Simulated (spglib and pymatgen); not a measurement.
# Tb₂Co₃Si₅: one structure

An unreduced description of a crystal follows.

```xyz
20
Lattice="0.5892 8.7601 -3.8757 -3.3913 -6.4264 -3.1583 -9.3239 -2.0633 -6.0812" Properties=species:S:1:pos:R:3 pbc="T T T"
Co   -11.4123     1.2358   -12.3625
Co    -1.8127     0.6568    -2.8928
Co    -8.7588     3.4345    -9.5532
Co    -4.5186    -1.8039    -3.7386
Co    -6.3072     2.1151    -7.0351
Co    -7.0450    -2.1126    -7.3841
Si   -11.7069    -3.1442   -10.4246
Si    -3.7173     4.9787    -6.4766
Si    -9.1616    -2.5810    -8.7645
Si    -4.2051     2.8308    -7.6618
Si    -6.7504     2.2675    -9.3219
Si    -4.9284    -1.6442    -6.0036
Si    -9.2957     1.7042   -10.9820
Si    -8.8595    -3.1930    -6.3582
Si    -6.7957    -0.0174    -6.3543
Si    -2.0248     2.6343    -4.0305
Tb    -6.1464     5.0979    -8.3851
Tb    -1.4652     6.4162    -5.4713
Tb    -4.2769     1.1968    -5.0358
Tb    -8.9196     0.4517    -8.2032
```

Question: Determine the space group and list the independent atoms.

Answer: Orthorhombic, point group mmm, Pearson symbol oI40; the primitive cell holds 20 atoms. Sites, in one of the equivalent choices of origin:

Space group Ibam (No. 72); a = 9.5973 Å, b = 11.3213 Å, c = 5.5514 Å, α = β = γ = 90.00°

| atom | site | symmetry | x | y | z |
|---|---|---|---|---|---|
| Tb | 8j | ..m | 0.2664 | 0.1340 | 0.0000 |
| Co | 4a | 222 | 0.0000 | 0.0000 | 0.2500 |
| Co | 8j | ..m | 0.1079 | 0.3617 | 0.0000 |
| Si | 4b | 222 | 0.0000 | 0.5000 | 0.2500 |
| Si | 8g | .2. | 0.0000 | 0.2270 | 0.2500 |
| Si | 8j | ..m | 0.3425 | 0.3993 | 0.0000 |

Coordinates from mp-1106079 of the Materials Project (computed, not measured). By spglib and pymatgen, symprec 0.01 Å.
